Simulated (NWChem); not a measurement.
System: C$_{3}$H$_{6}$Se; SMILES C=C[Se]C

NWChem input:

```
start job
memory heap 200 mb stack 900 mb global 1100 mb
geometry units angstroms noautosym nocenter noautoz
  C     -0.108347    -2.414917     0.100238
  C     -0.582995    -1.198227    -0.176896
  Se     0.452079     0.384607    -0.149381
  C     -1.004385     1.648081     0.083695
  H      0.921425    -2.580641     0.430252
  H     -0.747942    -3.295353    -0.006532
  H     -1.621599    -1.058954    -0.498948
  H     -1.742081     1.537225    -0.722885
  H     -0.563591     2.652417     0.026255
  H     -1.484483     1.518857     1.062467
end
basis spherical
  * library pcsseg-1
end
dft
  xc pbe0
  iterations 150
end
property
  shielding
end
task dft property
```

Structure relaxed at the PBE0/def2-SVP level.

GIAO values for the isolated, static molecule; σ is the absolute isotropic shielding, δ = σ(reference) − σ with the isolated reference molecule computed at the same levels (13C: tetramethylsilane, 1H: tetramethylsilane). Spin-orbit effects, on the heavy nuclei and on their neighbours, are missing.

Atoms are numbered as in the input.

**Question.** Predict the main results of this run. (PBE0/pcSseg-1, GIAO.) Quantities: δ C2 (ppm); σ Se3 (ppm); δ C4 (ppm); δ H5 (ppm); δ H6 (ppm); δ H7 (ppm); δ H8 (rotor mean) (ppm).

**Answer.** 
```
Item                      Value
-----------------------  ------
δ C2 (ppm)                148.6
σ Se3 (ppm)              1566.5
δ C4 (ppm)                 15.2
δ H5 (ppm)                 5.59
δ H6 (ppm)                 5.67
δ H7 (ppm)                 6.30
δ H8 (rotor mean) (ppm)    1.94
```
